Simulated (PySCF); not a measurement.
Gas-phase reaction: 2 CH2Cl ⇌ CH2Cl2 + CH2

Method: PySCF energies (xtb for GFN2) plus ideal-gas RRHO corrections (1 bar). † marks an energy on the PBE0/def2-TZVP geometry and frequencies; other levels use their own. CCSD(T) freezes the core. Open shells (unrestricted): CH2Cl (multiplicity 2), CH2 (multiplicity 3); the rest are closed-shell singlets. GFN2 has no spin-polarisation term. CH2Cl: computed as isolated molecules; such fragments, hydroxides, amides, oligomers or adducts are transient or little studied in the gas. CCSD(T) isn't extrapolated to the basis-set limit; its ΔH°(298 K) is 56.6 kJ in def2-SVP and 62.9 kJ in def2-TZVPP. The harmonic model lacks anharmonicity and excited electronic states, which grow with temperature; levels with a mode under 35 cm⁻¹ are left out.

ΔH° and ΔS° at 298 K: CCSD(T)/def2-SVP† 57 kJ, -28 J/K; CCSD(T)/def2-TZVPP† 63 kJ, -28 J/K; GFN2-xTB 144 kJ, -35 J/K; M06-2X/def2-TZVP† 57 kJ, -28 J/K.

### Question
With the heat capacities included, give log10 K (1 bar) at 600, 800, 1200, 1400, 1800 K from CCSD(T)/def2-SVP†, CCSD(T)/def2-TZVPP†, GFN2-xTB, M06-2X/def2-TZVP†.

### Answer
| T (K) | CCSD(T)/def2-SVP† | CCSD(T)/def2-TZVPP† | GFN2-xTB | M06-2X/def2-TZVP† |
|---|---|---|---|---|
| 600 | -6.4 | -7.0 | -14.4 | -6.4 |
| 800 | -5.2 | -5.6 | -11.3 | -5.2 |
| 1200 | -4.0 | -4.3 | -8.2 | -4.0 |
| 1400 | -3.7 | -3.9 | -7.3 | -3.7 |
| 1800 | -3.2 | -3.4 | -6.1 | -3.2 |
